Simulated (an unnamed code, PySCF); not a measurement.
System: H2Al, doublet: symmetric bend, bond length relaxed. Scanned: H-Al-H angle. Other coordinates (Al-H bond length) were minimised at B3LYP/def2-TZVP.

Methods: UKS-B3LYP/6-31G* = unrestricted B3LYP/6-31G*, spherical d (PySCF); UHF/def2-SVP (PySCF); FCI/aug-cc-pVDZ = full CI/aug-cc-pVDZ, frozen core in the unnamed code.

Energies relative to the lowest point of each profile, in kJ/mol:

| a / ° | UKS-B3LYP/6-31G* | UHF |
|---|---|---|
| 172.27 | 86.5 | 99.1 |
| 164.75 | 71.6 | 78.9 |
| 156.61 | 52.0 | 55.9 |
| 147.67 | 32.2 | 33.8 |
| 138.36 | 15.8 | 16.0 |
| 107.21 | 4.3 | 5.8 |
| 100.02 | 12.8 | 16.1 |
| 91.06 | 30.5 | 36.9 |
| 82.25 | 56.6 | 67.1 |
| 77.82 | 73.5 | 86.3 |
| 67.21 | 125.6 | 144.4 |
| 60 | 171.1 | 194.2 |

### Question
Estimate the FCI/aug-cc-pVDZ values at these points.

### Answer
172.27: 86.5; 164.75: 69.2; 156.61: 48.9; 147.67: 29.5; 138.36: 13.9; 107.21: 5.1; 100.02: 14.2; 91.06: 32.5; 82.25: 59.0; 77.82: 75.9; 67.21: 126.4; 60: 169.2 (kJ/mol).

The scan ran from 180.0 to 60.0; beyond the range shown the relaxed coordinates jump or full CI changes its symmetry label.
